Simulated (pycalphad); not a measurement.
## Phase fractions of Zn-10.24Cu (wt.%)

Computed with pycalphad from the COST 507 light-alloy database (1999), at 1 atm. The database dates from 1999; later assessments differ in places, in temperatures and in the compounds included. Phase fractions are per mole of atoms. Kinetics are ignored, which matters at the lower temperatures.

```csv
T (°C),liquid,hcp,hcp (Zn)
577,0.916,0.084,-
557,0.767,0.233,-
537,0.647,0.353,-
517,0.546,0.454,-
497,0.460,0.540,-
477,0.382,0.618,-
457,0.311,0.689,-
437,0.243,0.757,-
417,-,0.805,0.195
397,-,0.797,0.203
377,-,0.790,0.210
357,-,0.783,0.217
337,-,0.776,0.224
317,-,0.770,0.230
297,-,0.763,0.237
277,-,0.756,0.244
257,-,0.750,0.250
237,-,?,?
217,-,0.737,0.263
197,-,0.731,0.269
177,-,0.724,0.276
157,-,0.718,0.282
137,-,?,?
117,-,0.705,0.295
97,-,0.699,0.301
77,-,0.692,0.308
57,-,0.686,0.314
37,-,0.680,0.320
```

Q: What belongs in the gaps?

A: 
- 237, hcp: 0.743
- 237, hcp (Zn): 0.257
- 137, hcp: 0.712
- 137, hcp (Zn): 0.288

In Cu-Zn the hcp model also describes the ε phase near CuZn₄.
